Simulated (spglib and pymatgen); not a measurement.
Ho(SiAu)$_{2}$ in I4/mmm

```cif
data_Au4Ho2Si4
_chemical_formula_sum 'Ho2 Si4 Au4'
_space_group_name_H-M_alt 'I4/mmm'
_space_group_IT_number 139
_space_group_name_Hall '-I 4 2'
_cell_length_a 4.23415
_cell_length_b 4.23415
_cell_length_c 10.14366
_cell_angle_alpha 90.000
_cell_angle_beta 90.000
_cell_angle_gamma 90.000
loop_
_atom_site_label
_atom_site_type_symbol
_atom_site_symmetry_multiplicity
_atom_site_Wyckoff_symbol
_atom_site_fract_x
_atom_site_fract_y
_atom_site_fract_z
_atom_site_occupancy
Ho1 Ho 2 a 0.00000 0.00000 0.00000 1
Si1 Si 4 e 0.00000 0.00000 0.38814 1
Au1 Au 4 d 0.00000 0.50000 0.25000 1
```

### Question
What layers does a cut along (100) meet, and what is the surface unit cell?

### Answer
Surface mesh 4.234 Å × 10.144 Å, angle 90.0°, area 42.95 Å². The stacking repeats (up to a lateral shift) every 2.117 Å. Layers (atoms within 0.1 Å grouped), per mesh:

| layer | height (Å) | atoms | gap to next (Å) |
|---|---|---|---|
| 1 | 0.00 | Au2 Ho Si2 | 2.12 |

The structure is the DFT-relaxed one (GGA, GGA+U or r2SCAN) of Materials Project entry mp-569013. By spglib and pymatgen, symprec 0.01 Å.
